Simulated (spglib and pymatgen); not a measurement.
Film: Hf(MnGe)6, P6/mmm (No. 191), a = b = 5.0912 Å, c = 8.1381 Å, α = β = 90.00°, γ = 120.00°.

Substrate: AlN, P6₃mc (No. 186), a = b = 3.1286 Å, c = 5.0170 Å, α = β = 90.00°, γ = 120.00°; face (110).

Task: Find a small coincidence cell for low-index faces of Hf(MnGe)6 on AlN (110), and its misfit.

Result: This is not unique; one that fits is lattice matching after Zur and McGill, cells up to 250 Å², about 3 % in length and 1 % in angle, strain as put on the film; geometry alone, chemistry at the interface ignored.

```tsv
film face	film meshes	substrate meshes	area (Å²)	side 1 (Å)	side 2 (Å)	angle (°)	strain 1 (%)	strain 2 (%)
(001)	6	5	135.9	5.02	27.09	90.0	-1.5	+2.4
(100)	2	3	81.6	5.02	16.26	90.0	-1.5	-0.1
(110)	none	–	–	–	–	–	–	–
(101)	4	7	190.3	5.02	37.93	90.0	-1.5	+2.5
```

AlN: Structure: Materials Project mp-661, relaxed with DFT.

The structure is the DFT-relaxed one (GGA, GGA+U or r2SCAN) of Materials Project entry mp-22018. Worked out with spglib and pymatgen to 0.01 Å.
